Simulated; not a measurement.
The cell below is in an arbitrary setting: basis, origin, orientation and order of atoms are not standard.

```
CELL_PARAMETERS angstrom
      3.14716     0.00000    -5.17288
     -3.14716     0.00000     0.00000
     -4.72074     2.72552     0.00000
ATOMIC_POSITIONS crystal
  Ir 0.30815 0.24406 0.87397
  O  0.48060 0.41651 0.20730
  O  0.13570 0.07161 0.54064
```

**Question.** Determine the space group and list the independent atoms.

**Answer.** Trigonal, point group -3m, Pearson symbol hP3, CdI2 type structure; the primitive cell holds 3 atoms. Sites, in one of the equivalent choices of origin:

Space group P-3m1 (No. 164); a = 3.1472 Å, b = 3.1472 Å, c = 5.1729 Å, α = 90.00°, β = 90.00°, γ = 120.00°

```tsv
atom	site	symmetry	x	y	z
Ir	1a	-3m.	0.0000	0.0000	0.0000
O	2d	3m.	0.3333	0.6667	0.1725
```

Cell and atoms are relaxed ones (PBE, not spin-polarised, no dispersion term). The cell is a decorated prototype, which may or may not be a known phase. By spglib and pymatgen, symprec 0.01 Å.
